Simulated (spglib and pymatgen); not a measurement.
# CeScSb: a form to analyse

A powder of CeScSb is tetragonal.

Simulated powder pattern, Cu Kα, λ = 1.54184 Å (kinematic, ideal powder, no thermal factors, no anomalous dispersion; the 18 strongest lines at most, above 1 %, up to 2θ = 90°):

| 2θ (°) | I/Imax (%) |
|---|---|
| 21.36 | 29 |
| 28.29 | 96 |
| 30.30 | 59 |
| 32.28 | 25 |
| 33.60 | 87 |
| 35.72 | 100 |
| 40.44 | 74 |
| 46.18 | 16 |
| 52.66 | 24 |
| 53.56 | 45 |
| 53.66 | 28 |
| 58.52 | 24 |
| 65.11 | 18 |
| 66.25 | 18 |
| 69.29 | 26 |
| 70.49 | 26 |
| 79.52 | 21 |
| 83.33 | 13 |

Question: What lattice and cell parameters give these lines?

Answer: Centring I, a = 4.4611 Å, b = 4.4611 Å, c = 16.6397 Å, α = 90.00°, β = 90.00°, γ = 90.00°. Lines: 21.36° (004), 28.29° (110), 30.30° (112), 32.28° (006), 33.60° (105), 35.72° (114), 40.44° (200), 46.18° (204), 52.66° (206), 53.56° (215), 53.66° (109), 58.52° (220), 65.11° (1 0 11), 66.25° (310), 69.29° (219), 70.49° (314), 79.52° (2 1 11), 83.33° (325). The structure behind the pattern has space group I4/mmm (No. 139); the lines alone need not fix it.

Coordinates from mp-1077197 of the Materials Project (computed, not measured). (spglib and pymatgen; tolerance 0.01 Å.)
